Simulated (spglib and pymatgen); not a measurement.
**CaRhO3: one structure**

Space group P2₁/m (No. 11); a = 8.875 Å, b = 3.133 Å, c = 12.454 Å, α = 90.00°, β = 104.14°, γ = 90.00°

```csv
atom,site,symmetry,x,y,z
Ca,2e,m,0.3839,0.7500,0.3315
Ca,2e,m,0.0066,0.7500,0.3503
Ca,2e,m,0.3312,0.7500,0.0524
Rh,2e,m,0.2717,0.2500,0.5443
Rh,2e,m,0.0005,0.2500,0.1083
Rh,2e,m,0.6456,0.2500,0.1941
O,2e,m,0.1248,0.7500,0.1801
O,2e,m,0.2130,0.2500,0.3832
O,2e,m,0.1286,0.7500,0.5476
O,2e,m,0.5857,0.2500,0.4498
O,2e,m,0.3267,0.2500,0.7055
O,2e,m,0.4196,0.2500,0.1914
O,2e,m,0.8760,0.2500,0.2148
O,2e,m,0.6087,0.7500,0.0867
O,2e,m,0.1170,0.2500,0.9858
```

Task: List the spots of the zero-order Laue zone for the beam along [210].

Result: one of each Friedel pair, out to 0.80 1/Å (kinematic intensities, thin crystal, no double diffraction; above 0.5 % of the strongest):

```tsv
hkl	g (1/Å)	d (Å)	I (%)
002	0.166	6.038	4.8
003	0.248	4.025	8.3
004	0.331	3.019	19
006	0.497	2.013	12
007	0.580	1.725	30
1 -2 -1	0.650	1.537	0.8
1 -2 1	0.658	1.521	13
008	0.662	1.510	63
1 -2 -2	0.663	1.509	2.3
1 -2 2	0.677	1.478	2.2
1 -2 -4	0.715	1.398	10
1 -2 4	0.741	1.349	100
009	0.745	1.342	53
1 -2 -5	0.754	1.326	43
1 -2 5	0.785	1.274	6.5
1 -2 -6	0.800	1.250	9.1
```

The structure is the DFT-relaxed one (GGA, GGA+U or r2SCAN) of Materials Project entry mp-1193602. By spglib and pymatgen, symprec 0.01 Å.
